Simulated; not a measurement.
Excitons in KCl (Sylvite).

```xyz
2
Lattice="0.0000 3.1465 3.1465 3.1465 0.0000 3.1465 3.1465 3.1465 0.0000" Properties=species:S:1:pos:R:3 pbc="T T T"
K     0.0000    0.0000    0.0000
Cl    3.1465    3.1465    3.1465
```

The cell and positions come from the Crystallography Open Database and are kept as given unless a step says otherwise. PAW set soft_2, made with PBE.

A Bethe-Salpeter run (PBE orbitals; 10×10×10 mesh, bands v3 to c2, scissors 2.823 eV, screening to 110 eV, broadening 0.05 eV) has a direct gap of 8.01 eV among its transition levels and RPA ε∞ of 2.16.

Q: How strongly is the lowest exciton bound, is it bright, and where is the triplet?

The lowest singlet lies at 6.922 eV, 1.091 eV below the direct gap of 8.012 eV and is bright. Without the electron-hole interaction ε₂ is still high at the end of the range, so no peak is compared; the share of the area under ε₂ that lies below the direct gap goes from 1 % (broadening alone) to 46 %. One cell of this mesh carries a screened Coulomb term of about 0.48 eV (Madelung constant of a cube times e² over ε∞ and the supercell's size), and the binding is 2.3 times that, so the term does not set it; only a second mesh can show it settled.

Limits: static screening, a rigid shift from a G0W0 run not at the basis limit.

Cost of the run (G0W0 and BSE, PBE, KCl, 2 atoms, k-mesh 10×10×10, cutoff 420 eV, 42 empty bands, screening cutoff 110 eV, plasmon pole): 36 s of wall time on 1 × NVIDIA H100 80GB HBM3 (shared by up to 6 runs) with 3 threads of AMD EPYC 7R13 (Zen 3), shared host.

[Paths, hosts, dates, memory and timing lines, banners, echoed tables and standing remarks are left out of the program output.]

[Logs are printed without paths, hosts, clocks, repeated set-up lines and the standing remarks that a program may print on its own settings, such as how far it seeks lower states.]

[Runs of the session that timed out or met a known fault of the program may be left out.]

[Cells called generated may have been cut or substituted from an entry of the Crystallography Open Database or the Materials Project.]

[Hosts, paths, dates, database ids (printed as entryN), source tags and the programs' standing remarks are cut or masked in the printed files.]
